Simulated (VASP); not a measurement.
# MnSe with r2SCAN: from relaxation to properties, part 7 of 7

Aim: relax MnSe, then compute properties on the relaxed cell. The start is a cell from a database of measured crystal structures.

VASP 6.6.1, plane waves and PAW; the level of theory is named at each step.

So far. Step 18 (Volume scan with r2SCAN (run 7)): The pressure falls from -2.66 to -3.82 GPa. The parabola predicted -3.72 GPa, +0.10 GPa off. Step 20 (Fit for r2SCAN): The fit over cells of fixed shape and fractional positions puts the volume +0.59 % from the relaxed one. At a finite cutoff and mesh the minimum of the energy and the zero of the stress don't quite coincide, and the relaxation stops at a threshold.

The database entry behind the starting cell differs from later determinations by our own check (about 0.4 % short), so it need not match the best structure at ambient conditions.

## 21. A single point (r2SCAN) with a changed input

This step: r2SCAN, spin-polarised from an antiferromagnetic start; plane waves and PAW (Mn_pv, Se) (VASP 6.6.1).

A single point gives energy, forces and stress at these settings. Some settings are moved from the usual, to see what they do.

INCAR

```
SYSTEM = MnSe
PREC = Accurate
ENCUT = 400
EDIFF = 0.001
NELM = 100
ISMEAR = 0
SIGMA = 0.05
LREAL = .FALSE.
ALGO = Normal
METAGGA = R2SCAN
LASPH = .TRUE.
NBANDS = 27
ISPIN = 2
MAGMOM = 4.355 -4.355 0 0
LMAXMIX = 4
LORBIT = 11
LWAVE = .FALSE.
LCHARG = .FALSE.
KPAR = 4
ISIF = 2
ADDGRID = .TRUE.
ISYM = 1
```

POSCAR

```
MnSe
1.0
    0.0000000000      2.7060442663      2.7060442663
    2.7060442663      0.0000000000      2.7060442663
    5.4094215321      5.4094215321      0.0026670005
Mn Se
2 2
Direct
    0.0000000000      0.0000000000      0.0000000000
    0.0000000000      0.0000000000      0.5000000000
    0.5000000000      0.5000000000      0.2500000000
    0.5000000000      0.5000000000      0.7500000000
```

KPOINTS

```
Automatic mesh
0
Gamma
7 7 7
0 0 0
```

Potentials, in the order of the species: Mn_pv and Se (PBE family, release 64).

Command:

```bash
$ mpirun -np 4 vasp_std
```

The program printed:

```text
[... set-up lines as in an earlier step ...]
 entering main loop
       N       E                     dE             d eps       ncg     rms          rms(c)
DAV:   1     0.289969652613E+03    0.28997E+03   -0.18920E+04  5384   0.125E+03
DAV:   2    -0.450112938134E+02   -0.33498E+03   -0.32458E+03  4848   0.376E+02
DAV:   3    -0.691155234361E+02   -0.24104E+02   -0.23596E+02  5606   0.104E+02
DAV:   4    -0.697326810716E+02   -0.61716E+00   -0.61539E+00  5413   0.162E+01
DAV:   5    -0.697407651431E+02   -0.80841E-02   -0.80830E-02  5595   0.223E+00    0.130E+01
DAV:   6    -0.616069676444E+02    0.81338E+01   -0.23146E+01  5447   0.493E+01    0.160E+01
DAV:   7    -0.619224077862E+02   -0.31544E+00   -0.18737E+00  4945   0.113E+01    0.926E+00
DAV:   8    -0.618811411985E+02    0.41267E-01   -0.26728E-01  5778   0.625E+00    0.531E+00
DAV:   9    -0.618882434923E+02   -0.71023E-02   -0.12780E-01  5037   0.340E+00    0.787E-01
DAV:  10    -0.618884360047E+02   -0.19251E-03   -0.24561E-02  5147   0.170E+00    0.222E-01
DAV:  11    -0.618890514410E+02   -0.61544E-03   -0.21671E-03  4601   0.338E-01
   1 F= -.61889051E+02 E0= -.61889051E+02  d E =-.244583E-15  mag=    -0.0000
```

Wall time 88 s (4 MPI ranks of Intel Xeon 6975P-C (Granite Rapids), shared host); peak memory 1.5 GiB; 5.8 min of CPU time.

Parts of OUTCAR (step 21):

```text
   NELECT =      38.0000    total number of electrons

 E-fermi :   5.4565

 spin component 1
 k-point     1 :       0.0000    0.0000    0.0000
  band No.  band energies     occupation
    ...
     15       4.0747      1.00000
     16       4.0747      1.00000
     17       4.2814      1.00000
     18       4.2814      1.00000
     19       4.2944      1.00000
     20       7.3026      0.00000
     21       7.3034      0.00000
     22       7.3590      0.00000
     23       8.0785      0.00000
     24       8.6060      0.00000
    ...

 k-point     2 :       0.1429    0.0000    0.0000
  band No.  band energies     occupation
    ...
     15       2.9757      1.00000
     16       3.2790      1.00000
     17       3.4913      1.00000
     18       4.6996      1.00000
     19       4.7309      1.00000
     20       7.1986      0.00000
     21       7.4310      0.00000
     22       7.5137      0.00000
     23       8.1026      0.00000
     24       8.1096      0.00000
    ...

  Total        0.0671060      0.0671060      0.0671060     -0.0309974      0.0309974      0.0309974
  in kB        1.3574639      1.3574639      1.3574639     -0.6270349      0.6270349      0.6270349
  external PRESSURE =       1.3574639 kB  Pullay stress =       0.0000000 kB

 POSITION                                       TOTAL-FORCE (eV/Angst)
 -----------------------------------------------------------------------------------
      0.00000      0.00000      0.00000         0.000000      0.000000      0.000000
      2.70471      2.70471      0.00133        -0.000000     -0.000000      0.000000
      2.70538      2.70538      2.70671         0.000000      0.000000     -0.000000
      5.41009      5.41009      2.70804        -0.000000     -0.000000      0.000000
 -----------------------------------------------------------------------------------
    total drift:                                0.000000      0.000000      0.000000

  FREE ENERGIE OF THE ION-ELECTRON SYSTEM (eV)
  ---------------------------------------------------
  free  energy   TOTEN  =       -61.8890514410 eV

  energy  without entropy=      -61.8890514410  energy(sigma->0) =      -61.88905144

 magnetization (x)
# of ion       s       p       d       tot
------------------------------------------
    1        0.021   0.015   4.318   4.355
    2       -0.021  -0.015  -4.318  -4.355
    3        0.000   0.000   0.000   0.000
    4        0.000   0.000   0.000   0.000
--------------------------------------------------
tot          0.000   0.000   0.000   0.000

[... 8 parts as in an earlier step ...]

[... 9 further parts left out ...]
```

The run converged, and its energy and pressure stay near those of the sound run.

Against the sound run on this cell (volume scan with r2SCAN) the energy at zero smearing moves by -0.0 meV an atom and the pressure by +0.15 GPa.

Settings moved from the usual: ADDGRID = True, ISYM = 1 and EDIFF = 0.001.

## 22. What came out

```
relaxed volume                                                           : 19.80 Å³/atom
relaxed conventional cell a, b, c                                        : 5.411, 5.411, 5.411 Å
space group after relaxing, within 0.02 Å (lengths above averaged to it) : Fm-3m (No. 225)
moment of the cell (11×11×11 mesh)                                       : 0 μB
largest site moment (11×11×11 mesh)                                      : 4.36 μB on Mn1
band gap                                                                 : 1.48 eV, indirect (least direct gap of that run 2.00 eV)
gap among the points of the DOS mesh alone, an upper bound               : 1.51 eV
strongest peak of ε2, mean over directions                               : 4.13 eV
ε1 at zero frequency, no local fields, mean                              : 9.42
bulk modulus from the fit                                                : 70.7 GPa
volume from the fit                                                      : 19.9 Å³/atom
```

In words: With r2SCAN, MnSe relaxes to 19.80 Å³/atom in space group Fm-3m, has an indirect gap of 1.48 eV, keeps moments of up to 4.36 μB (11×11×11 mesh) and has a bulk modulus of 70.7 GPa. Against the listed cell the volume lies -1.6 %. Of 3 collinear starts at r2SCAN, the lowest ends antiferromagnetic, q = (0, 0, 1/2); experiment finds antiferromagnetic order below 130 K (arxiv:1410.6562), whose pattern may be longer, canted or incommensurate, which these cells can't show. Bands along the symmetry lines (r2SCAN): On this path the gap is indirect, 1.48 eV, with the valence top at Z and the conduction bottom at F. The least direct gap is 2.00 eV. Semilocal functionals usually underestimate gaps. Spin-orbit coupling is left out; it would split some degenerate bands. Only a few collinear orders were tried, on the cell as listed. No search among competing phases was made, and a listed structure need not be the one stable at ambient conditions. All values are for a static lattice at zero temperature.

[Lines on the potential files, build, host, timing and source positions are cut from VASP's logs without a mark.]

[Logs are printed without paths, hosts, clocks, repeated set-up lines and the standing remarks that a program may print on its own settings, such as how far it seeks lower states.]

[Hosts, paths, dates, database ids (printed as entryN), source tags and the programs' standing remarks are cut or masked in the printed files.]

[A measured line is paired with the nearest computed mode of its activity, which favours agreement.]

[In band tables of VASP the shares of atoms and orbitals are scaled to a sum of 1 inside the atoms' spheres.]
